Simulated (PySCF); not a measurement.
Gas-phase reaction: Zn(OH)2 + NO = Zn + NH2 + 3 O

Method: PySCF energies (xtb for GFN2) plus ideal-gas RRHO corrections (1 bar). † marks an energy on the PBE0/def2-TZVP geometry and frequencies; other levels use their own. MP2 freezes the core. 6-31G* has spherical d functions here. Open shells (unrestricted): NO (multiplicity 2, electronic degeneracy 4), NH2 (multiplicity 2), O (multiplicity 3, electronic degeneracy 9); the rest are closed-shell singlets. GFN2 has no spin-polarisation term. Spin-orbit splitting is ignored; it lowers the true energy and changes the entropy of NO, O. B3LYP is the form with VWN-RPA correlation. Zn: all electrons, no relativistic terms. No R ln 2 is added for the mirror-image form of Zn(OH)2. Zn(OH)2: computed as isolated molecules; such fragments, hydroxides, amides, oligomers or adducts are transient or little studied in the gas. MP2 isn't extrapolated to the basis-set limit; its ΔH°(298 K) is 1334.0 kJ in def2-SVP and 1427.3 kJ in def2-TZVPP. The harmonic model lacks anharmonicity and excited electronic states, which grow with temperature; levels with a mode under 35 cm⁻¹ are left out. Warning, point group unlike the PBE0 one: Zn(OH)2 (GFN2-xTB).

```tsv
level	ΔE electronic, kJ	ΔH°(298 K), kJ	ΔS°(298 K), J/K	ΔG°(1200 K), kJ
B3LYP/6-31G*	1395	1377	344	956
GFN2-xTB	2292	2277	335	1870
MP2/def2-TZVPP†	1446	1427	344	1008
PBE/def2-SVP	1474	1456	343	1038
PBE0/def2-TZVP	1336	1317	344	898
```
ΔH° is lowest at PBE0/def2-TZVP and highest at GFN2-xTB. No reference value is set beside these.
